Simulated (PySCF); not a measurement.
Gas-phase reaction: SeO2 + 4 GeO = GeSe + 3 GeO2

Method: PySCF energies (xtb for GFN2) plus ideal-gas RRHO corrections (1 bar). † marks an energy on the PBE0/def2-TZVP geometry and frequencies; other levels use their own. All species are closed-shell singlets. Ge, Se: all electrons, no relativistic terms. GeO2: computed as isolated molecules; such fragments, hydroxides, amides, oligomers or adducts are transient or little studied in the gas.

BLYP/def2-TZVP† gives ΔH°(298 K) = 142 kJ.

Task: What do PBE/def2-TZVP†, PBE/def2-SVP, GFN2-xTB give?

Result: PBE/def2-TZVP†: 90 kJ; PBE/def2-SVP: 109 kJ; GFN2-xTB: 236 kJ. For scale, ΔH°(298 K) is 142 kJ at this level, 135 kJ at ωB97M-V/def2-TZVP†, and runs from 41 to 236 kJ over the 20 levels computed.
